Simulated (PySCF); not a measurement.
Gas-phase reaction: 2 GeF2 + 4 H = GeH3F + GeHF3

Computed with PySCF (xtb for GFN2) and rigid-rotor harmonic-oscillator thermochemistry at 1 bar. † marks an energy on the PBE0/def2-TZVP geometry and frequencies; other levels use their own. CCSD(T) freezes the core. 6-31G* has spherical d functions here. Open shells (unrestricted): H (multiplicity 2); the rest are closed-shell singlets. GFN2 has no spin-polarisation term. B3LYP is the form with VWN-RPA correlation. Ge: all electrons, no relativistic terms. GeHF3: computed as isolated molecules; such fragments, hydroxides, amides, oligomers or adducts are transient or little studied in the gas. CCSD(T) isn't extrapolated to the basis-set limit; its ΔH°(298 K) is -935.2 kJ in def2-SVP and -970.2 kJ in def2-TZVPP. The harmonic model lacks anharmonicity and excited electronic states, which grow with temperature; levels with a mode under 35 cm⁻¹ are left out.

ΔH° and ΔS° at 298 K: B3LYP/def2-TZVP† -905 kJ, -454 J/K; CCSD(T)/def2-SVP† -935 kJ, -454 J/K; GFN2-xTB -796 kJ, -452 J/K; HF/6-31G* -759 kJ, -456 J/K; HF/def2-TZVP† -779 kJ, -454 J/K.

**Question.** With the heat capacities included, give log10 K (1 bar) at 500, 600, 1400, 1600, 2000 K from B3LYP/def2-TZVP†, CCSD(T)/def2-SVP†, GFN2-xTB, HF/6-31G*, HF/def2-TZVP†.

**Answer.** 
```
T (K)  B3LYP/def2-TZVP†  CCSD(T)/def2-SVP†  GFN2-xTB  HF/6-31G*  HF/def2-TZVP†
-----  ----------------  -----------------  --------  ---------  -------------
500                70.6               73.7      59.3       55.2           57.3
600                54.6               57.2      45.3       41.7           43.6
1400                8.8                9.9       5.0        3.1            4.1
1600                4.5                5.4       1.2       -0.6            0.3
2000               -1.6               -0.8      -4.1       -5.7           -4.9
```
